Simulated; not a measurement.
Input and output of a self-consistent single point for a (111) slab of Pd (cut from a parent of space group no. 225; 5 atoms in the cell) (unnamed code).

Method: PBE (plane waves, PAW; the unnamed code).

```
Pd
1.0
    2.75890     0.00000     0.00000
    1.37945     2.38928     0.00000
    0.00000     0.00000    23.01048
Pd
5
Cartesian
  1.37945   0.79642   7.00000
  2.75890   1.59285   9.25268
  0.00000   0.00000  11.50529
  1.37945   0.79642  13.75790
  2.75890   1.59285  16.01049
```

Reference input (self-consistent single point, DFT, PBE, plane waves, default PAW files): basis.ecutwfc = 420 eV; kpoints.mp_grid.grid = 12 12 1; hamiltonian.xc = pbe; hamiltonian.pseudopotentials = {kind: paw} (the program's default PAW files); scf.occupations.method = fermi_dirac; scf.occupations.width = 0.1 eV. This run's input differs from it in these lines:

Input for the unnamed code:
```diff
@@ -13,3 +13,3 @@
 basis:
-  ecutwfc: 420.0
+  ecutwfc: 840.0
 kpoints:
```

Output, abridged:

```
SCF iter   1: F=—  HF=-34863.372579 eV  |F-HF|=—  |Δ(HF+E_count)|=         —  Δρ=1.34e-2  dr2=2.56e0  ethr=1.77e-3  ⟨swp⟩=7.8  Hψ=4397  notcnv=0  defer=3
all-band conjugate gradients solve this SCF's bands
preconditioner: auto → LDOS
SCF iter   2: F=—  HF=-34863.342187 eV  |F-HF|=—  |Δ(HF+E_count)|=   3.04e-2  Δρ=7.41e-3  dr2=2.77e-1  ethr=1.77e-3  ⟨swp⟩=1.8  Hψ=1244  notcnv=0  defer=15
   [... lines left out ...]
SCF iter   7: F=—  HF=-34863.330133 eV  |F-HF|=—  |Δ(HF+E_count)|=   7.65e-7  Δρ=3.14e-5  dr2=3.39e-6  ethr=1.13e-8  ⟨swp⟩=2.1  Hψ=1479  notcnv=0  defer=18
SCF iter   8: F=—  HF=-34863.330133 eV  |F-HF|=—  |Δ(HF+E_count)|=   1.25e-7  Δρ=2.09e-5  dr2=1.38e-6  ethr=3.77e-9  ⟨swp⟩=1.4  Hψ=1118  notcnv=0  defer=18
SCF iter   9: F=—  HF=-34863.330133 eV  |F-HF|=—  |Δ(HF+E_count)|=   5.65e-8  Δρ=9.99e-6  dr2=3.54e-7  ethr=1.53e-9  ⟨swp⟩=1.5  Hψ=1102  notcnv=0  defer=18
SCF iter  10: F=-34863.330133 eV  HF=-34863.330133 eV  |F-HF|=1.29e-8  |Δ(HF+E_count)|=   9.26e-9  Δρ=2.43e-6  dr2=2.33e-8  ethr=1.11e-10  ⟨swp⟩=13.2  Hψ=4431  notcnv=0
SCF 1 converged in 10 iterations: F = -34863.330133 eV  dr2 = 2.33e-8
Free energy (F): -34863.330133 eV
Internal energy: -34862.991043 eV  (E = F + TS)
E sigma→0 (E₀):  -34863.160588 eV
Entropy (-TS):   -0.339090 eV (-67.818 meV/atom)
Fermi energy:    6.955612 eV
--- Forces (eV/Å), atoms counted from 1 ---
  atom   1  Pd     0.00000000    -0.00000000    -0.24006532
  atom   2  Pd     0.00000000    -0.00000000     0.04416171
  atom   3  Pd     0.00000000    -0.00000000     0.00000000
  atom   4  Pd    -0.00000000     0.00000000    -0.04416171
  atom   5  Pd    -0.00000000     0.00000000     0.24006532
--- Stress (GPa, compression-positive) ---
        0.611156      -0.000000       0.000000
       -0.000000       0.611156       0.000000
        0.000000       0.000000       2.074844
  P = ⅓ Tr σ = 1.0991 GPa (10.991 kbar)
  The stress holds the Pulay correction. Without it, at fixed plane waves, as pw.x and ABINIT print it: P = 1.0973 GPa
```

The run converged in 10 iterations. Against the reference run the free energy drops by 3.1 meV/atom and the largest force hardly changes (0.242 to 0.240 eV/Å).

The starting cell has typed, rounded lattice constants, without a prior relaxation at this level. The slab is cut from that crystal, and its faces are unrelaxed. Its lattice was rescaled by up to half a per cent. Spin polarisation is off.
